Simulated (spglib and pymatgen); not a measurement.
Data:

```cif
data_As24La8Si8
_chemical_formula_sum 'La8 Si8 As24'
_space_group_name_H-M_alt 'P 1'
_space_group_IT_number 1
_cell_length_a 5.91851
_cell_length_b 26.60155
_cell_length_c 6.05023
_cell_angle_alpha 90.000
_cell_angle_beta 90.000
_cell_angle_gamma 90.000
loop_
_space_group_symop_operation_xyz
  'x, y, z'
loop_
_atom_site_label
_atom_site_type_symbol
_atom_site_fract_x
_atom_site_fract_y
_atom_site_fract_z
_atom_site_occupancy
La1 La 0.00201 0.90847 0.99947 1
La2 La 0.99799 0.09153 0.00053 1
La3 La 0.49799 0.09153 0.49947 1
La4 La 0.50201 0.90847 0.50053 1
La5 La 0.50201 0.59153 0.00053 1
La6 La 0.49799 0.40847 0.99947 1
La7 La 0.99799 0.40847 0.50053 1
La8 La 0.00201 0.59153 0.49947 1
Si1 Si 0.91798 0.79256 0.41286 1
Si2 Si 0.08202 0.20744 0.58714 1
Si3 Si 0.58202 0.20744 0.91286 1
Si4 Si 0.41798 0.79256 0.08714 1
Si5 Si 0.41798 0.70744 0.58714 1
Si6 Si 0.58202 0.29256 0.41286 1
Si7 Si 0.08202 0.29256 0.08714 1
Si8 Si 0.91798 0.70744 0.91286 1
As1 As 0.25026 0.49989 0.74964 1
As2 As 0.74974 0.50011 0.25036 1
As3 As 0.24974 0.50011 0.24964 1
As4 As 0.75026 0.49989 0.75036 1
As5 As 0.75026 0.00011 0.25036 1
As6 As 0.24974 0.99989 0.74964 1
As7 As 0.74974 0.99989 0.75036 1
As8 As 0.25026 0.00011 0.24964 1
As9 As 0.02222 0.71191 0.54051 1
As10 As 0.97778 0.28809 0.45949 1
As11 As 0.47778 0.28809 0.04051 1
As12 As 0.52222 0.71191 0.95949 1
As13 As 0.52222 0.78809 0.45949 1
As14 As 0.47778 0.21191 0.54051 1
As15 As 0.97778 0.21191 0.95949 1
As16 As 0.02222 0.78809 0.04051 1
As17 As 0.49578 0.12550 0.00385 1
As18 As 0.50422 0.87450 0.99615 1
As19 As 0.00422 0.87450 0.50385 1
As20 As 0.99578 0.12550 0.49615 1
As21 As 0.99578 0.37450 0.99615 1
As22 As 0.00422 0.62550 0.00385 1
As23 As 0.50422 0.62550 0.49615 1
As24 As 0.49578 0.37450 0.50385 1
```

Problem. Find the space group, the conventional cell and the occupied Wyckoff positions.

Solution. Orthorhombic, point group mmm, Pearson symbol oP40; the primitive cell holds 40 atoms. Sites, in one of the equivalent choices of origin:

Space group Pbca (No. 61); a = 5.9185 Å, b = 26.6015 Å, c = 6.0502 Å, α = β = γ = 90.00°

```
atom  site  symmetry       x       y       z
----  ----  --------  ------  ------  ------
La      8c         1  0.4980  0.0915  0.4995
Si      8c         1  0.0820  0.2926  0.0871
As      8c         1  0.2503  0.0001  0.2496
As      8c         1  0.4778  0.2881  0.0405
As      8c         1  0.4958  0.1255  0.0039
```

The structure is the DFT-relaxed one (GGA, GGA+U or r2SCAN) of Materials Project entry mp-648984. By spglib and pymatgen, symprec 0.01 Å.
